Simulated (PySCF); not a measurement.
Gas-phase reaction: HPO₂ + H₂O → HPO₃ + H₂

Computed with PySCF (xtb for GFN2) and rigid-rotor harmonic-oscillator thermochemistry at 1 bar. † marks an energy on the PBE0/def2-TZVP geometry and frequencies; other levels use their own. All species are closed-shell singlets. HPO₂, HPO₃: computed as isolated molecules; such fragments, hydroxides, amides, oligomers or adducts are transient or little studied in the gas. The harmonic model lacks anharmonicity and excited electronic states, which grow with temperature; levels with a mode under 35 cm⁻¹ are left out. Internal rotation in HPO₂, HPO₃ is treated as a harmonic vibration of one conformer, which makes the entropy rough.

ΔH° and ΔS° at 298 K: GFN2-xTB 23 kJ, -37 J/K; PBE/def2-SVP 17 kJ, -39 J/K; PBE/def2-TZVP† -10 kJ, -41 J/K; PBE0/def2-QZVP† 2 kJ, -41 J/K; LDA/def2-TZVP† -15 kJ, -41 J/K; ωB97X-V/def2-TZVP† -12 kJ, -41 J/K.

Problem. With the heat capacities included, give log10 K (1 bar) at 500, 600, 1000, 1200, 2000 K from GFN2-xTB, PBE/def2-SVP, PBE/def2-TZVP†, PBE0/def2-QZVP†, LDA/def2-TZVP†, ωB97X-V/def2-TZVP†.

Solution. 
| T (K) | GFN2-xTB | PBE/def2-SVP | PBE/def2-TZVP† | PBE0/def2-QZVP† | LDA/def2-TZVP† | ωB97X-V/def2-TZVP† |
|---|---|---|---|---|---|---|
| 500 | -4.2 | -3.7 | -1.0 | -2.3 | -0.5 | -0.8 |
| 600 | -3.8 | -3.4 | -1.2 | -2.2 | -0.8 | -1.0 |
| 1000 | -2.8 | -2.6 | -1.3 | -2.0 | -1.1 | -1.2 |
| 1200 | -2.5 | -2.4 | -1.4 | -1.9 | -1.2 | -1.3 |
| 2000 | -1.9 | -1.9 | -1.3 | -1.6 | -1.2 | -1.3 |
